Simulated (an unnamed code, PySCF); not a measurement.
SiBr3, SMILES Br[Si](Br)Br, multiplicity 2. Atoms are numbered in the order given.

```xyz
4

Si     0.0000     0.0000     0.6489
Br     1.8271     1.0549    -0.0746
Br    -1.8271     1.0549    -0.0746
Br     0.0000    -2.1098    -0.0746
```
Charge 0, spin multiplicity 2.

Geometry: r2SCAN-D4/def2-SVP.

Two levels are set side by side: PBE-D3(BJ)/def2-SVP (unnamed code) and r2SCAN-D4/def2-SVP (unnamed code). Each level has its own optimised geometry; the coordinates shown are those of the second. Frequencies come from the Hessian of PySCF at each geometry. Differences are taken from unrounded values.

```tsv
quantity	r2SCAN-D4	PBE-D3(BJ)	PBE-D3(BJ) minus r2SCAN-D4
mean bond length (Å)	2.230	2.248	0.017
bond Si1–Br2 (Å)	2.230	2.248	0.017
bond Si1–Br3 (Å)	2.230	2.248	0.017
bond Si1–Br4 (Å)	2.230	2.248	0.017
highest harmonic wavenumber (cm⁻¹)	467	452	-16
mean harmonic wavenumber (cm⁻¹)	272	261	-11
zero-point energy (kcal/mol)	2.33	2.24	-0.09
```
